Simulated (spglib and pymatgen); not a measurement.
Space group I-43d (No. 220); a = b = c = 8.690 Å, α = β = γ = 90.00°

```
atom  site  symmetry       x       y       z
----  ----  --------  ------  ------  ------
Tb     12a      -4..  0.0000  0.2500  0.3750
Se     16c       .3.  0.0716  0.0716  0.0716
```

Task: Do the factor-group analysis of the Γ-point phonons.

Result: Point group -43m, 14 atoms in the primitive cell, 42 modes. Γ = A1 + 2A2 + 3E + 5T1 + 6T2. Acoustic: T2. IR active: 5T2. Raman active: A1 + 3E + 5T2. Silent: 2A2 + 5T1. (Labels as in phonopy's character tables, standard setting.)

Coordinates from mp-568808 of the Materials Project (computed, not measured). Worked out with spglib and pymatgen to 0.01 Å.
